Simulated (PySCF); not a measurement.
Gas-phase reaction: 3 C2H4 = C4H10 (n-butane) + C2H2 (acetylene)

Computed with PySCF and rigid-rotor harmonic-oscillator thermochemistry at 1 bar. The comparison is the NASA 1993 polynomial table, which mixes measured and estimated data. S°(298 K) at PBE0/def2-TZVP differs from the NASA 1993 table for C4H10 (n-butane) (-9 J/mol/K); whether the harmonic model or the table's entry is off was not settled. † marks an energy on the PBE0/def2-TZVP geometry and frequencies; other levels use their own. CCSD(T) freezes the core. 6-31G* has spherical d functions here. All species are closed-shell singlets. B3LYP is the form with VWN-RPA correlation. CCSD(T) isn't extrapolated to the basis-set limit. The harmonic model lacks anharmonicity and excited electronic states, which grow with temperature; levels with a mode under 35 cm⁻¹ are left out. Internal rotation in C4H10 (n-butane) is treated as a harmonic vibration of one conformer, which makes the entropy rough.

```tsv
level	ΔH°(298 K), kJ	minus table	ΔG°(800 K), kJ
table	-55.1	-	58.1
B3LYP/6-31G*	-45.4	9.7	75.7
CCSD(T)/def2-SVP†	-61.0	-5.9	60.7
HF/def2-TZVP†	-21.1	34.0	100.6
PBE0/def2-SVP†	-71.4	-16.3	50.3
r2SCAN/def2-TZVP†	-54.3	0.8	67.4
```
